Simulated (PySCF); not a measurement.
Gas-phase reaction: 2 SnF3 + 2 SnH2 + 2 Cl2 = 4 SnHCl + 3 F2

Method: PySCF energies plus ideal-gas RRHO corrections (1 bar). † marks an energy on the PBE0/def2-TZVP geometry and frequencies. MP2 and CCSD(T) freeze the core. Open shells (unrestricted): SnF3 (multiplicity 2); the rest are closed-shell singlets. Sn: scalar-relativistic def2 core potential, no spin-orbit coupling. SnF3, SnH2, SnHCl: computed as isolated molecules; such fragments, hydroxides, amides, oligomers or adducts are transient or little studied in the gas. MP2 isn't extrapolated to the basis-set limit; its ΔH°(298 K) is 1009.7 kJ in def2-SVP and 1035.2 kJ in def2-TZVPP. CCSD(T) isn't extrapolated to the basis-set limit; its ΔH°(298 K) is 904.2 kJ in def2-SVP and 979.8 kJ in def2-TZVPP. The harmonic model lacks anharmonicity and excited electronic states, which grow with temperature; levels with a mode under 35 cm⁻¹ are left out.

ΔH° and ΔS° at 298 K: BLYP/def2-TZVP† 943 kJ, 165 J/K; CCSD(T)/def2-SVP† 904 kJ, 165 J/K; HF/def2-TZVP† 1123 kJ, 165 J/K; MP2/def2-TZVPP† 1035 kJ, 165 J/K; PBE0/def2-SVP† 860 kJ, 165 J/K.

### Question
With the heat capacities included, give log10 K (1 bar) at 500, 600, 1000, 1600, 1800 K from BLYP/def2-TZVP†, CCSD(T)/def2-SVP†, HF/def2-TZVP†, MP2/def2-TZVPP†, PBE0/def2-SVP†.

### Answer
```json
[
 {"T (K)": "500", "BLYP/def2-TZVP†": "-90.0", "CCSD(T)/def2-SVP†": "-85.9", "HF/def2-TZVP†": "-108.8", "MP2/def2-TZVPP†": "-99.6", "PBE0/def2-SVP†": "-81.3"},
 {"T (K)": "600", "BLYP/def2-TZVP†": "-73.6", "CCSD(T)/def2-SVP†": "-70.2", "HF/def2-TZVP†": "-89.3", "MP2/def2-TZVPP†": "-81.6", "PBE0/def2-SVP†": "-66.4"},
 {"T (K)": "1000", "BLYP/def2-TZVP†": "-41.0", "CCSD(T)/def2-SVP†": "-39.0", "HF/def2-TZVP†": "-50.4", "MP2/def2-TZVPP†": "-45.8", "PBE0/def2-SVP†": "-36.6"},
 {"T (K)": "1600", "BLYP/def2-TZVP†": "-22.8", "CCSD(T)/def2-SVP†": "-21.5", "HF/def2-TZVP†": "-28.7", "MP2/def2-TZVPP†": "-25.8", "PBE0/def2-SVP†": "-20.1"},
 {"T (K)": "1800", "BLYP/def2-TZVP†": "-19.4", "CCSD(T)/def2-SVP†": "-18.3", "HF/def2-TZVP†": "-24.7", "MP2/def2-TZVPP†": "-22.1", "PBE0/def2-SVP†": "-17.0"}
]
```
